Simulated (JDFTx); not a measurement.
NbRh3(100) slab cut from bulk NbRh3 (space group Pm-3m, indices of the conventional cell, lattice of the Materials Project entry mp-2449, not re-optimised): 10 atoms in 5 planes, a 1x1 cell of 15.05 Å² (|a| = 3.879, |b| = 3.879 Å), 7.8 Å between the outermost planes, Rh outermost, slab composition Nb2Rh8, cell height 23.8 Å, 6×6×1 k mesh, Fermi smearing 0.01 Ha, no spin polarisation. Whether this polymorph is the ambient one wasn't checked. Neither spin polarisation nor a larger cell was tried.

Level of theory: PBE, GBRV ultrasoft potentials, plane waves to 20/100 Ha; code: a modified build of JDFTx. Vacuum. The outer atoms relax from bulk positions, keeping the cell's symmetry; the lattice is not PBE's own optimum in this code, and that strain can shift the moves by a few hundredths of an ångström. Input:

```
lattice \
  7.3301153566 0.0000000000 0.0000000000 \
  0.0000000000 7.3301153566 0.0000000000 \
  0.0000000000 0.0000000000 44.9754817661
coords-type Lattice
ion Nb 0.0000000000 0.0000000000 -0.0814901260 0
ion Nb 0.0000000000 0.0000000000 0.0814901260 0
ion Rh 0.0000000000 0.5000000000 -0.1629802520 1
ion Rh 0.5000000000 0.0000000000 -0.1629802520 1
ion Rh 0.5000000000 0.5000000000 -0.0814901260 0
ion Rh 0.0000000000 0.5000000000 0.0000000000 0
ion Rh 0.5000000000 0.0000000000 0.0000000000 0
ion Rh 0.5000000000 0.5000000000 0.0814901260 0
ion Rh 0.0000000000 0.5000000000 0.1629802520 1
ion Rh 0.5000000000 0.0000000000 0.1629802520 1
ion-species pseudo/nb_pbe_v1.upf
ion-species pseudo/rh_pbe_v1.4.upf
elec-cutoff 20 100
elec-ex-corr gga-PBE
coulomb-interaction Slab 001
coulomb-truncation-embed 0 0 0
kpoint-folding 6 6 1
elec-smearing Fermi 0.01
lcao-params 10
elec-n-bands 91
electronic-scf nIterations 100 energyDiffThreshold 1e-07
ionic-minimize nIterations 10 energyDiffThreshold 1e-5 knormThreshold 4e-4
dump-name vac.$VAR
dump End State Ecomponents EigStats BandEigs Forces ElecDensity IonicPositions Fillings Kpoints Dtot
```

Problem. How far do the free atoms of the upper face move along the normal, and how much energy is released?

Solution. Rh (atom 9) -0.09 Å, Rh (atom 10) -0.09 Å (positive: outward). The free energy falls by 0.106 eV per cell, 56 mJ/m².
